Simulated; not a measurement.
A self-consistent single point of GaAs (R3m, 2 atoms in the cell) with the unnamed code.

Method: PBEsol, harder PAW files (source: dft) made with PBE (plane waves; the unnamed code).

The change in words: lattice scaled by 0.98; basis.ecutwfc: 30.9 Ry → 112.5 Ry; hamiltonian.pseudopotentials: {kind: paw} (the program's default PAW files) → {kind: paw, source: dft}. Reference geometry:
```
GaAs
1.0
    0.00000     2.83913     2.83913
    2.83913     0.00000     2.83913
    2.83913     2.83913     0.00000
Ga As
1 1
Cartesian
  0.02887   0.02887   0.02887
  1.41956   1.41956   1.41956
```

Reference input (self-consistent single point, DFT, PBEsol, plane waves, PAW files made with PBE): basis.ecutwfc = 30.9 Ry; kpoints.mp_grid.grid = 8 8 8; hamiltonian.xc = pbesol; hamiltonian.pseudopotentials = {kind: paw} (the program's default PAW files); scf.occupations.method = fermi_dirac; scf.occupations.width = 0.0015 Ry. This run's input differs from it in these lines:

Input for the unnamed code:
```diff
@@ -3,10 +3,10 @@
   lattice:
-    - [0.000000, 2.839125, 2.839125]
-    - [2.839125, 0.000000, 2.839125]
-    - [2.839125, 2.839125, 0.000000]
+    - [0.000000, 2.782342, 2.782342]
+    - [2.782342, 0.000000, 2.782342]
+    - [2.782342, 2.782342, 0.000000]
   atoms:
-    - { symbol: Ga, position_ang: [0.028868, 0.028868, 0.028868] }
-    - { symbol: As, position_ang: [1.419563, 1.419563, 1.419563] }
+    - { symbol: Ga, position_ang: [0.028291, 0.028291, 0.028291] }
+    - { symbol: As, position_ang: [1.391171, 1.391171, 1.391171] }
 basis:
-  ecutwfc: 30.9 Ry
+  ecutwfc: 112.5 Ry
 kpoints:
@@ -17,4 +17,4 @@
   pseudopotentials:
-    paw: { folder: ./paw }
     kind: paw
+    source: dft
 scf:
```

Log, with long lists cut:

```
SCF iter   1: F=—  HF=-13188.034375 eV  |F-HF|=—  |Δ(HF+E_count)|=         —  Δρ=4.48e-2  dr2=5.58e-1  ethr=3.10e-3  ⟨swp⟩=5.5  Hψ=6898  notcnv=0
all-band conjugate gradients solve this SCF's bands
preconditioner: auto → none
SCF iter   2: F=—  HF=-13187.885145 eV  |F-HF|=—  |Δ(HF+E_count)|=   1.49e-1  Δρ=2.07e-2  dr2=1.04e-1  ethr=1.55e-3  ⟨swp⟩=3.0  Hψ=3052  notcnv=0
SCF iter   3: F=—  HF=-13187.858985 eV  |F-HF|=—  |Δ(HF+E_count)|=   2.62e-2  Δρ=1.18e-2  dr2=2.62e-2  ethr=2.90e-4  ⟨swp⟩=3.0  Hψ=2989  notcnv=0
SCF iter   4: F=—  HF=-13187.851254 eV  |F-HF|=—  |Δ(HF+E_count)|=   7.73e-3  Δρ=8.11e-4  dr2=1.47e-4  ethr=7.28e-5  ⟨swp⟩=3.0  Hψ=2534  notcnv=0
SCF iter   5: F=—  HF=-13187.851260 eV  |F-HF|=—  |Δ(HF+E_count)|=   5.58e-6  Δρ=2.20e-4  dr2=9.03e-6  ethr=4.07e-7  ⟨swp⟩=2.0  Hψ=2340  notcnv=0
SCF iter   6: F=—  HF=-13187.851230 eV  |F-HF|=—  |Δ(HF+E_count)|=   2.95e-5  Δρ=5.30e-5  dr2=6.19e-7  ethr=2.51e-8  ⟨swp⟩=2.0  Hψ=2340  notcnv=0
SCF iter   7: F=-13187.851231 eV  HF=-13187.851231 eV  |F-HF|=1.89e-8  |Δ(HF+E_count)|=   2.45e-7  Δρ=1.11e-5  dr2=2.08e-8  ethr=2.78e-10  ⟨swp⟩=7.0  Hψ=7111  notcnv=0
SCF 1 converged in 7 iterations: F = -13187.851231 eV  dr2 = 2.08e-8
Free energy (F): -13187.851231 eV
Internal energy: -13187.851231 eV  (E = F + TS)
E sigma→0 (E₀):  -13187.851231 eV
Fermi energy:    9.868775 eV
--- Forces (eV/Å), atoms counted from 1 ---
  atom   1  Ga    -0.31782113    -0.31782113    -0.31782113
  atom   2  As     0.31781915     0.31781915     0.31781915
--- Stress (GPa, compression-positive) ---
        4.009311       1.035758       1.035758
        1.035758       4.009311       1.035758
        1.035758       1.035758       4.009311
  P = ⅓ Tr σ = 4.0093 GPa (40.093 kbar)
  The stress holds the Pulay correction. Without it, at fixed plane waves, as pw.x and ABINIT print it: P = 4.0074 GPa
```

The run converged in 7 iterations. Against the reference run the pressure goes from -0.62 to 4.01 GPa, the largest force goes from 0.485 to 0.550 eV/Å and the gap on the mesh goes from 0.262 to 0.717 eV.

The starting cell has typed, rounded lattice constants, without a prior relaxation at this level. Its lattice was rescaled by up to half a per cent. One atom was moved a little off its site on purpose. For this run, on top of that: lattice scaled by 0.98. The unnamed code's pressure includes its estimate of the finite-basis (Pulay) stress.
